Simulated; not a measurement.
DFT, PBE, plane waves, the program's default PAW files, spin-polarised: Ce2MgGe2, supercell, atoms displaced (from the phase in space group 127, mp-22511) (Mg4Ge8Ce8), 20 atoms, spin-polarised from a ferromagnetic start (1 μB on Ce). Basis and mesh were picked for this test and aren't claimed converged.

| Quantity | Result |
|---|---|
| cell | 7.48, 7.48, 8.77 Å; 90, 90, 90° |
| distance to the nearest atom | 2.50 to 3.06 Å |
| task | single point |
| k mesh | 2×2×2 |
| hamiltonian.xc | pbe |
| kind of files | paw |
| scf.occupations.method | fermi_dirac |
| scf.occupations.width | 0.05 eV |
| output.forces | true |
| magnetization.spin_polarized | true |
| binding of workers (--pin) | off |
| k-point pools (--kpoint-pools) | 1 |
| memory maximum (--max-ram) | 8GiB |
| accuracy | medium (default) |
| basis.precision | auto (default) |
| basis.xc_grid | 2 (default) |
| scf.eigensolver.kind | auto (default) |
| scf.convergence.dr2_threshold | 1e-07 (default) |
| scf.lower_state_search | light (default) |
| k-points after symmetry (for each spin) | 8 |
| bands at the start | 194 |
| electrons | 248 |
| plane waves at Γ | 9629 |
| cutoff (eV) | 420 |
| FFT grid | 50×50×60 |
| symmetry operations | 1 |

One run each.

All on 4 threads. The settings tried:
- scf.mixing.algorithm = auto (default), scf.mixing.preconditioner = local_kerker
- scf.mixing.algorithm = auto (default), scf.mixing.preconditioner = kerker
- scf.mixing.algorithm = auto (default), scf.mixing.preconditioner = none
- scf.mixing.algorithm = auto (default), scf.mixing.preconditioner = auto (default)
- scf.mixing.algorithm = broyden, scf.mixing.preconditioner = auto (default)
- scf.mixing.algorithm = msr1, scf.mixing.preconditioner = auto (default)
- scf.mixing.algorithm = auto (default), scf.mixing.preconditioner = kerker_dos
- scf.mixing.algorithm = anderson, scf.mixing.preconditioner = auto (default)

Question: Which settings need the fewest SCF iterations (all cycles of the run, searches included), which the most, and do any fail to converge?

Answer: Fewest SCF iterations (all cycles of the run, searches included): scf.mixing.algorithm = auto (default), scf.mixing.preconditioner = auto (default) (38); scf.mixing.algorithm = msr1, scf.mixing.preconditioner = auto (default) (38); scf.mixing.algorithm = auto (default), scf.mixing.preconditioner = kerker (38). Most among those that reach the base run's result: scf.mixing.algorithm = auto (default), scf.mixing.preconditioner = none (85). No count from: scf.mixing.algorithm = anderson, scf.mixing.preconditioner = auto (default) (unfinished when stopped at the time that we allowed, after 52 SCF iterations (all cycles of the run, searches included)). All the others converged.

```tsv
setting	SCF iterations (all cycles of the run, searches included)	applications of H to a band	end
scf.mixing.algorithm = auto (default), scf.mixing.preconditioner = auto (default)	38	242450	converged
scf.mixing.algorithm = msr1, scf.mixing.preconditioner = auto (default)	38	242450	converged
scf.mixing.algorithm = auto (default), scf.mixing.preconditioner = kerker	38	242450	converged
scf.mixing.algorithm = broyden, scf.mixing.preconditioner = auto (default)	47	278353	converged
scf.mixing.algorithm = auto (default), scf.mixing.preconditioner = local_kerker	47	277405	converged
scf.mixing.algorithm = auto (default), scf.mixing.preconditioner = kerker_dos	64	336650	converged
scf.mixing.algorithm = auto (default), scf.mixing.preconditioner = none	85	453743	converged
```

18 planned settings were not run, for want of time.

Keys are those of the program.
